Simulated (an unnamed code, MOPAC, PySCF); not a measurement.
Quantity: isomer energy relative to the lowest isomer of its set, in kcal/mol, for 25 gas-phase cases. Each level is set beside frozen-core CCSD(T)/cc-pVTZ (unnamed code) at the same geometry; that level has limits of its own, so these are differences and not errors against nature. The cases were drawn at random from main-group species without core potentials whose T1 diagnostic is under 0.02 (0.04 for open shells) and whose DFT solution showed no instability where it was tested. HF, MP2 and DFT values come from PySCF or the unnamed code, semi-empirical ones (differences of heats of formation) from MOPAC.

```json
[
 {"case": "`O[Si](=[SiH2])[SiH3]` (H–O–Si–Si torsion 29°) against `O1[SiH2][SiH2][SiH2]1`", "reference level": "46.7", "PBE-D3(BJ)/def2-TZVP": "43.3"},
 {"case": "`[H]/N=C\\N=C` (C–N–C–N torsion 67°) against `CNC#N`", "reference level": "12.2", "PBE-D3(BJ)/def2-TZVP": "9.79"},
 {"case": "`B=CC=O` against `C=CB=O`", "reference level": "73.6", "PBE-D3(BJ)/def2-TZVP": "67.1"},
 {"case": "`[H]/N=C(\\O)NC` (C–N–C–O torsion -171°, N–C–O–H torsion -2°) against `NCNC=O`", "reference level": "2.44", "PBE-D3(BJ)/def2-TZVP": "3.62"},
 {"case": "`N/C=N/CO` (C–N–C–O torsion 116°, N–C–O–H torsion 46°) against `NCNC=O`", "reference level": "12.4", "PBE-D3(BJ)/def2-TZVP": "12.8"},
 {"case": "`CN=C=N` against `CNC#N`", "reference level": "4.56", "PBE-D3(BJ)/def2-TZVP": "-3.10"},
 {"case": "`C#CCCC` against `C=C/C=C/C` (C–C–C–C torsion 180°)", "reference level": "15.8", "PBE-D3(BJ)/def2-TZVP": "19.7"},
 {"case": "`C[Si](=[SiH2])[SiH3]` against `C1[SiH2][SiH2][SiH2]1`", "reference level": "23.6", "PBE-D3(BJ)/def2-TZVP": "22.8"},
 {"case": "`[H]/N=C/OC=O` (N–C–O–C torsion 180°, C–O–C–O torsion 0°) against `O=CNC=O` (O–C–N–C torsion 0°, C–N–C–O torsion 0°)", "reference level": "9.59", "PBE-D3(BJ)/def2-TZVP": "12.6"},
 {"case": "`C/C=C\\S` (C–C–S–H torsion 0°) against `CC(C)=S`", "reference level": "6.32", "PBE-D3(BJ)/def2-TZVP": "5.09"},
 {"case": "`C[SiH2][SiH]=[SiH2]` (C–Si–Si–Si torsion 105°) against `C1[SiH2][SiH2][SiH2]1`", "reference level": "22.0", "PBE-D3(BJ)/def2-TZVP": "21.8"},
 {"case": "`C/N=C(/N)O` against `NCNC=O`", "reference level": "3.42", "PBE-D3(BJ)/def2-TZVP": "4.07"},
 {"case": "`CBOC` (C–B–O–C torsion 180°) against `CB(C)O` (C–B–O–H torsion 2°)", "reference level": "22.8", "PBE-D3(BJ)/def2-TZVP": "22.2"},
 {"case": "`SC1CC1` (H–S–C–C torsion 37°) against `CC(C)=S`", "reference level": "16.5", "PBE-D3(BJ)/def2-TZVP": "15.2"},
 {"case": "`O=C/N=C/O` (O–C–N–C torsion 34°, N–C–O–H torsion 2°) against `O=CNC=O` (O–C–N–C torsion 0°, C–N–C–O torsion 0°)", "reference level": "7.92", "PBE-D3(BJ)/def2-TZVP": "9.29"},
 {"case": "`CC#CC` against `C=CC=C` (C–C–C–C torsion 180°)", "reference level": "8.87", "PBE-D3(BJ)/def2-TZVP": "9.32"},
 {"case": "`C[SiH]1[SiH2][SiH2]1` against `C1[SiH2][SiH2][SiH2]1`", "reference level": "13.4", "PBE-D3(BJ)/def2-TZVP": "10.7"},
 {"case": "`C=CC[SiH]=C` (C–C–C–Si torsion -104°, C–C–Si–C torsion -114°) against `C#CC[SiH2]C`", "reference level": "11.6", "PBE-D3(BJ)/def2-TZVP": "7.70"},
 {"case": "`OC[SiH2]O` against `C[SiH](O)O` (O–Si–O–H torsion 118°, O–Si–O–H torsion -51°)", "reference level": "54.3", "PBE-D3(BJ)/def2-TZVP": "51.4"},
 {"case": "`CNCO` (C–N–C–O torsion 171°, N–C–O–H torsion -49°) against `C[C@@H](N)O`", "reference level": "11.6", "PBE-D3(BJ)/def2-TZVP": "10.7"},
 {"case": "`[H]/N=C(\\N)CO` (N–C–C–O torsion -159°, C–C–O–H torsion 72°) against `NCNC=O`", "reference level": "8.13", "PBE-D3(BJ)/def2-TZVP": "9.82"},
 {"case": "`B[C@@H](C)O` against `CB(C)O` (C–B–O–H torsion 2°)", "reference level": "71.5", "PBE-D3(BJ)/def2-TZVP": "70.1"},
 {"case": "`C=BC=O` against `C=CB=O`", "reference level": "77.1", "PBE-D3(BJ)/def2-TZVP": "69.6"},
 {"case": "`CO[SiH3]` against `C[SiH2]O` (C–Si–O–H torsion 70°)", "reference level": "23.5", "PBE-D3(BJ)/def2-TZVP": "23.1"},
 {"case": "`O=C1C=CN=CC1` against `Oc1ccncc1` (H–O–C–C torsion 0°)", "reference level": "19.7", "PBE-D3(BJ)/def2-TZVP": "20.0"}
]
```

```csv
level,cases,mean signed difference,mean absolute difference,largest
B3LYP-D3(BJ)/def2-TZVP,7,+0.20,1.77,+3.26
PBE-D3(BJ)/def2-TZVP,25,-1.23,2.27,-7.66
PBE0-D3(BJ)/def2-TZVP,5,-0.05,2.17,-3.41
PBE0-D4/def2-TZVP,4,+0.63,1.12,+2.56
r2SCAN-D4/def2-TZVP,8,-0.68,1.63,-7.22
ωB97X-D3(BJ)/def2-TZVP,6,+1.21,2.81,+5.98
frozen-core MP2/cc-pVTZ,25,+1.16,1.80,+5.30
B3LYP/3-21G,18,+1.98,5.15,-11.0
B3LYP/6-311+G**,18,-0.60,1.91,-5.33
B3LYP/6-31G*,18,-0.64,3.36,-8.02
BP86/6-31G*,18,-1.42,4.19,-7.34
M06-2X/6-31G*,18,-0.26,2.39,-6.71
PBE/6-31G*,18,-1.32,4.23,-7.05
SVWN5/6-31G*,18,-1.25,3.45,-8.53
frozen-core MP2/6-31G*,18,+1.47,3.45,+5.82
HF/3-21G,18,+3.80,5.65,+17.0
HF/6-31G*,18,+1.04,4.34,+11.7
HF/STO-3G,18,+3.92,11.9,+35.0
HF/cc-pVTZ,25,+0.85,2.12,+9.23
AM1,18,-0.62,6.72,-13.0
PM3,18,-0.51,4.58,-9.75
PM6,18,+0.88,4.66,-11.6
PM7,18,-2.35,5.89,-17.9
```

PBE-D3(BJ)/def2-TZVP lies farthest off for `CN=C=N` against `CNC#N` (-7.66 kcal/mol); `C=BC=O` against `C=CB=O` (-7.51 kcal/mol); `B=CC=O` against `C=CB=O` (-6.48 kcal/mol). It lies closest for `C[SiH2][SiH]=[SiH2]` (C–Si–Si–Si torsion 105°) against `C1[SiH2][SiH2][SiH2]1` (-0.14 kcal/mol); `O=C1C=CN=CC1` against `Oc1ccncc1` (H–O–C–C torsion 0°) (+0.35 kcal/mol); `N/C=N/CO` (C–N–C–O torsion 116°, N–C–O–H torsion 46°) against `NCNC=O` (+0.44 kcal/mol).
